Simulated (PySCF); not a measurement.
Gas-phase reaction: 2 SiHF₂ + 4 SiH₄ + F₂ = 6 SiH₃F

Energies from PySCF, thermal terms from the rigid-rotor harmonic-oscillator model, ideal gas at 1 bar. † marks an energy on the PBE0/def2-TZVP geometry and frequencies; other levels use their own. CCSD(T) freezes the core. 6-31G* has spherical d functions here. Open shells (unrestricted): SiHF₂ (multiplicity 2); the rest are closed-shell singlets. B3LYP is the form with VWN-RPA correlation. SiHF₂: computed as isolated molecules; such fragments, hydroxides, amides, oligomers or adducts are transient or little studied in the gas. CCSD(T) isn't extrapolated to the basis-set limit; its ΔH°(298 K) is -1021.1 kJ in def2-SVP and -1078.3 kJ in def2-TZVPP. The harmonic model lacks anharmonicity and excited electronic states, which grow with temperature; levels with a mode under 35 cm⁻¹ are left out.

ΔH° and ΔS° at 298 K: B3LYP/6-31G* -1000 kJ, -135 J/K; CCSD(T)/def2-SVP† -1021 kJ, -134 J/K; PBE/def2-TZVP† -986 kJ, -134 J/K.

Problem. With the heat capacities included, give log10 K (1 bar) at 600, 1200, 1400, 1600, 2000 K from B3LYP/6-31G*, CCSD(T)/def2-SVP†, PBE/def2-TZVP†.

Solution. 
```json
[
 {"T (K)": "600", "B3LYP/6-31G*": "79.9", "CCSD(T)/def2-SVP†": "81.8", "PBE/def2-TZVP†": "78.7"},
 {"T (K)": "1200", "B3LYP/6-31G*": "36.2", "CCSD(T)/def2-SVP†": "37.3", "PBE/def2-TZVP†": "35.7"},
 {"T (K)": "1400", "B3LYP/6-31G*": "30.0", "CCSD(T)/def2-SVP†": "30.9", "PBE/def2-TZVP†": "29.6"},
 {"T (K)": "1600", "B3LYP/6-31G*": "25.4", "CCSD(T)/def2-SVP†": "26.2", "PBE/def2-TZVP†": "25.0"},
 {"T (K)": "2000", "B3LYP/6-31G*": "18.9", "CCSD(T)/def2-SVP†": "19.6", "PBE/def2-TZVP†": "18.6"}
]
```
